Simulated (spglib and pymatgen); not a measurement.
## AlFe₃H in Pm-3m

Space group Pm-3m (No. 221); a = 3.700 Å, b = 3.700 Å, c = 3.700 Å, α = 90.00°, β = 90.00°, γ = 90.00°

| atom | site | symmetry | x | y | z |
|---|---|---|---|---|---|
| Al | 1b | m-3m | 0.5000 | 0.5000 | 0.5000 |
| Fe | 3d | 4/mm.m | 0.0000 | 0.0000 | 0.5000 |
| H | 1a | m-3m | 0.0000 | 0.0000 | 0.0000 |

Task: Expand the sites to the full conventional cell.

Result: 5 atoms, in fractional coordinates:

```tsv
atom	x	y	z
Al	0.5000	0.5000	0.5000
Fe	0.0000	0.0000	0.5000
Fe	0.0000	0.5000	0.0000
Fe	0.5000	0.0000	0.0000
H	0.0000	0.0000	0.0000
```

Coordinates from mp-1206123 of the Materials Project (computed, not measured). By spglib and pymatgen, symprec 0.01 Å.
